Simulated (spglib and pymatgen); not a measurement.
Film: BaYAgSe3, Cmcm (No. 63), a = 4.2969 Å, b = 14.3423 Å, c = 10.8131 Å, α = β = γ = 90.00°.

Substrate: ZnO, P6₃mc (No. 186), a = b = 3.2373 Å, c = 5.2221 Å, α = β = 90.00°, γ = 120.00°; face (100).

Problem. Find a small coincidence cell for low-index faces of BaYAgSe3 on ZnO (100), and its misfit.

Solution. Several could match; the one computed here: lattice matching after Zur and McGill, cells up to 250 Å², about 3 % in length and 1 % in angle, strain as put on the film; geometry alone, chemistry at the interface ignored.

| film face | film meshes | substrate meshes | area (Å²) | side 1 (Å) | side 2 (Å) | angle (°) | strain 1 (%) | strain 2 (%) |
|---|---|---|---|---|---|---|---|---|
| (100) | none | – | – | – | – | – | – | – |
| (010) | 4 | 11 | 186.0 | 10.93 | 17.01 | 89.3 | +1.1 | -1.0 |
| (001) | 8 | 14 | 236.7 | 13.96 | 16.95 | 89.5 | -2.6 | -1.4 |
| (110) | none | – | – | – | – | – | – | – |

ZnO: Coordinates from mp-2133 of the Materials Project (computed, not measured).

Coordinates from mp-6647 of the Materials Project (computed, not measured). By spglib and pymatgen, symprec 0.01 Å.
